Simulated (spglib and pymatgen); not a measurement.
An unreduced description of a crystal follows.

```
VBiO4
1.0
   -7.32209    -5.87386     3.66886
    7.33790     0.00000     0.00000
    3.68476     0.00000     3.66886
Bi O V
2 8 2
Cartesian
  0.52403  -1.61061   2.24714
  2.36641  -4.50337   4.08157
  3.78554  -0.68078   0.82458
  0.15344  -3.57883   3.68016
  1.97478  -5.43320   6.32787
  4.57938  -3.57883   4.48298
  4.60042  -0.68078   3.66970
 -0.89510  -5.43320   5.50413
 -1.68894  -2.53516   1.84573
  2.73700  -2.53516   2.64855
 -1.30254  -4.49879   4.08157
  4.19298  -1.61519   2.24714
```

Question: Find the space group, the conventional cell and the occupied Wyckoff positions.

Answer: Monoclinic, point group 2/m, Pearson symbol mS24; the primitive cell holds 12 atoms. Sites, in one of the equivalent choices of origin:

Space group C2/c (No. 15); a = 7.338 Å, b = 11.748 Å, c = 5.177 Å, α = γ = 90.00°, β = 134.88°

```tsv
atom	site	symmetry	x	y	z
V	4e	2	0.0000	0.1273	0.7500
Bi	4e	2	0.0000	0.3731	0.2500
O	8f	1	0.2486	0.0477	0.1377
O	8f	1	0.1440	0.2056	0.6406
```

The structure is the DFT-relaxed one (GGA, GGA+U or r2SCAN) of Materials Project entry mp-23506. By spglib and pymatgen, symprec 0.01 Å.
